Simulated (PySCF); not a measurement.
The numbers are results of PBE0-D4/def2-TZVP (PySCF), not measurements. Isolated molecules, 0 K electronic values unless said otherwise. Delta-SCF ions had no search for a lower state. Excitations are Tamm–Dancoff values on a coarser integration grid. The basis has no diffuse functions, so Rydberg states are missing or too high.

Reference species (SMILES): `B1CC1` (neutral, multiplicity 1).

```yaml
S1 excitation (TDA): 4.17 eV
vertical ionisation energy (Delta-SCF): 9.85 eV
HOMO: -7.39 eV
```

Changed species: `C=BC`.

**Question.** What does the change do to the S1 excitation (TDA), vertical ionisation energy (Delta-SCF) and HOMO?

**Answer.** the S1 excitation (TDA) drops by 0.64 eV, to 3.53 eV; the vertical ionisation energy (Delta-SCF) falls by 1.36 eV, to 8.49 eV; the HOMO increases by 1.22 eV, to -6.17 eV.
